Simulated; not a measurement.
We look at the energy of the reaction as written. Reaction: Hf (hcp) + Y (hcp) + 2 Se (P3₁21) → cell A. The sign is products less reactants.

Cell A: a slab of composition YHfSe2, 4 atoms, hexagonal cell of 3.75 Å (12.2 Å²), symmetry P3m1, 5.2 Å thick under 16 Å of vacuum, in-plane vectors held at the given values, so it may be strained; planes from bottom to top: Se | Hf | Se | Y, its two faces unlike (dipole correction applied); a model cell; partly filled levels (a metallic host or states in the gap) with PBE; spin state with PBE: net moment 0.0 μB a cell, k-point mesh 9×9×1.
```xyz
4
Lattice="3.7500 0.0000 0.0000 -1.8750 3.2476 0.0000 0.0000 0.0000 20.8900" Properties=species:S:1:pos:R:3 pbc="T T T"
Hf     0.0000     0.0000     9.4471
Se     1.8750     1.0825    11.1533
Se     0.0000     2.1651     7.9010
Y      0.0000     0.0000    13.0986
```

Reference: Hf (hcp, P6₃/mmc), 2 atoms in the cell, k-point mesh 24×24×12 on the run's own vectors. Conventional cell: a = b = 3.170 Å, c = 5.023 Å, α = β = 90.00°, γ = 120.00°.

Reference: Y (hcp, P6₃/mmc), 2 atoms in the cell, k-point mesh 24×24×10 on the run's own vectors. Conventional cell: a = 3.601 Å, b = 3.601 Å, c = 5.623 Å, α = 90.00°, β = 90.00°, γ = 120.00°.

Reference: Se (P3₁21), 3 atoms in the cell, k-point mesh 12×12×8 on the run's own vectors. Conventional cell: a = b = 4.066 Å, c = 5.131 Å, α = β = 90.00°, γ = 120.00°.

All numbers come from an electronic-structure code, plane waves with PAW, the program's default PAW set, cutoff 420 eV, 500 eV for r2SCAN. The structures are at rest with PBE+D3(BJ), within the held lattices; other levels are single points on them. Neutral cells; Fermi-Dirac smearing of at most 0.10 eV in the solids, energies taken to zero width. The lattices are those relaxed with PBE+D3(BJ) or held as stated, so at other levels the solids can be strained, which adds to the spread. A dispersion term (D3(BJ), or D4 for r2SCAN) was computed beside these levels and is taken off wherever the name lacks it. Static lattices, no vibrational contributions. Spin-orbit coupling is left out. No search over spin orders was made beyond those shown. No correction for cell size. Cell A has symmetry P3m1 and got no random move, so less symmetric positions, which may lie lower, weren't tried.

Task: What value does r2SCAN+D4 give?

Result: -4.49 eV, for Hf (hcp) + Y (hcp) + 2 Se (P3₁21) → cell A.

Task: List the value at the remaining levels and say how far they part.

Result: 
| Functional | value (eV) | less r2SCAN+D4 |
|---|---|---|
| PBE | -3.89 | 0.60 |
| PBE+D3(BJ) | -3.56 | 0.93 |
| r2SCAN | -4.62 | -0.13 |

The levels span 1.06 eV, from r2SCAN (-4.62) to PBE+D3(BJ) (-3.56).
